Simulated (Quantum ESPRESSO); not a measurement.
Field gradients of P$_{2}$O$_{5}$ from the PAW reconstruction of the field gradient on a scalar-relativistic PBE ground state (a modified build of Quantum ESPRESSO, JTH datasets). The input of pw.x:

```
&CONTROL
  calculation = 'scf'
  prefix = 'x'
  pseudo_dir = './pseudo'
  outdir = './out'
  tprnfor = .true.
/
&SYSTEM
  ibrav = 0
  nat = 14
  ntyp = 2
  ecutwfc = 45
  ecutrho = 180
  occupations = 'fixed'
  nbnd = 44
/
&ELECTRONS
  conv_thr = 1e-11
/
ATOMIC_SPECIES
P 30.974 P.GGA_PBE-JTH.UPF
O 15.999 O.GGA_PBE-JTH.UPF
CELL_PARAMETERS angstrom
    0.000000000000     8.151400000000     2.619220000000
    4.064120000000     0.000000000000     2.619220000000
    4.064120000000     8.151400000000     0.000000000000
ATOMIC_POSITIONS crystal
P      0.551890000000     0.239010000000     0.597830000000
P      0.239010000000     0.551890000000     0.611270000000
P      0.638730000000     0.652170000000     0.010990000000
P      0.652170000000     0.638730000000     0.698110000000
O      0.851420000000     0.409700000000     0.258880000000
O      0.409700000000     0.851420000000     0.480000000000
O      0.770000000000     0.991120000000     0.840300000000
O      0.991120000000     0.770000000000     0.398580000000
O      0.500170000000     0.500170000000     0.999830000000
O      0.250170000000     0.250170000000     0.749830000000
O      0.489690000000     0.352130000000     0.783710000000
O      0.352130000000     0.489690000000     0.374470000000
O      0.875530000000     0.466290000000     0.897870000000
O      0.466290000000     0.875530000000     0.760310000000
K_POINTS automatic
5 5 5 0 0 0
```
The geometry is a computed Materials Project entry, not a measured one. It is P2O5 in Fdd2; whether this form has been observed was not checked. Stability against distortions was not tested. Forces on the atoms reach 1.08 eV/Å at this level.

Vzz is the sum of three terms, each taken along its main axis: the smooth valence density, the ions (nucleus and frozen core) with the augmentation charges of all other spheres, and the all-electron minus smooth density in the atom's own sphere. The split hangs on the datasets.  Cores are frozen. Against all-electron runs on small test molecules, this scheme's |Vzz| missed by −2 to +6 % on O. P had no test against all-electron runs.

| site | smooth valence density | ions and other spheres | own sphere | Vzz (a.u.) |
|---|---|---|---|---|
| P (atoms 1, 2, 3, 4) | -0.280 | 0.175 | ? | ? |
| O1 (atoms 5, 6, 7, 8) | -0.406 | 0.628 | ? | ? |
| O2 (atoms 9, 10) | -0.336 | 0.664 | ? | ? |
| O3 (atoms 11, 12, 13, 14) | -0.430 | 0.792 | ? | ? |

Task: Fill in the missing entries.

Result: 
- P (atoms 1, 2, 3, 4), own sphere: -0.597
- P (atoms 1, 2, 3, 4), Vzz (a.u.): -0.703
- O1 (atoms 5, 6, 7, 8), own sphere: 0.467
- O1 (atoms 5, 6, 7, 8), Vzz (a.u.): 0.690
- O2 (atoms 9, 10), own sphere: 1.019
- O2 (atoms 9, 10), Vzz (a.u.): 1.347
- O3 (atoms 11, 12, 13, 14), own sphere: 1.088
- O3 (atoms 11, 12, 13, 14), Vzz (a.u.): 1.449
